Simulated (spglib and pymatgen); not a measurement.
Space group C2/m (No. 12); a = 11.1763 Å, b = 6.7509 Å, c = 7.9997 Å, α = γ = 90.00°, β = 133.29°

```
atom  site  symmetry       x       y       z
----  ----  --------  ------  ------  ------
V       4g         2  0.0000  0.2790  0.0000
V       4i         m  0.2668  0.0000  0.5293
Ni      2c       2/m  0.5000  0.5000  0.5000
S       4i         m  0.0192  0.0000  0.8207
S       4i         m  0.4467  0.0000  0.1625
S       8j         1  0.2901  0.2508  0.3295
```

Q: List the spots of the zero-order Laue zone for the beam along [110].

A: one of each Friedel pair, out to 0.62 1/Å (kinematic intensities, thin crystal, no double diffraction; above 0.5 % of the strongest):

```csv
hkl,g (1/Å),d (Å),I (%)
001,0.172,5.823,2.9
1 -1 0,0.192,5.195,0.5
1 -1 -1,0.194,5.157,6.0
1 -1 1,0.309,3.236,2.4
1 -1 -2,0.312,3.209,2.5
002,0.343,2.911,3.0
2 -2 -1,0.346,2.889,0.8
2 -2 0,0.385,2.598,11
2 -2 -2,0.388,2.579,100
1 -1 2,0.461,2.167,0.9
1 -1 -3,0.464,2.153,4.6
2 -2 1,0.485,2.060,1.3
2 -2 -3,0.490,2.041,1.0
3 -3 -2,0.527,1.897,3.6
3 -3 0,0.577,1.732,7.0
2 -2 2,0.618,1.618,5.0
```

Coordinates from mp-696867 of the Materials Project (computed, not measured). By spglib and pymatgen, symprec 0.01 Å.
